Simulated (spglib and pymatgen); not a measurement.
The cell below is in an arbitrary setting: basis, origin, orientation and order of atoms are not standard.

```yaml
crystal:
  lattice:
    - [-2.98260, 0.00000, 0.00000]
    - [0.00000, 0.00000, 4.26661]
    - [2.98260, 2.98260, 0.00000]
  atoms:
    - { symbol: In, position: [0.94058, 0.73469, 0.45223] }
    - { symbol: Ti, position: [0.94058, 0.23469, 0.95223] }
```

Reduce this cell to its standard setting and name the space group.

Tetragonal, point group 4/mmm, Pearson symbol tP2; the primitive cell holds 2 atoms. Sites, in one of the equivalent choices of origin:

Space group P4/mmm (No. 123); a = 2.9826 Å, b = 2.9826 Å, c = 4.2666 Å, α = 90.00°, β = 90.00°, γ = 90.00°

```
atom  site  symmetry       x       y       z
----  ----  --------  ------  ------  ------
Ti      1d     4/mmm  0.5000  0.5000  0.5000
In      1a     4/mmm  0.0000  0.0000  0.0000
```

The structure is the DFT-relaxed one (GGA, GGA+U or r2SCAN) of Materials Project entry mp-1216825. (spglib and pymatgen; tolerance 0.01 Å.)
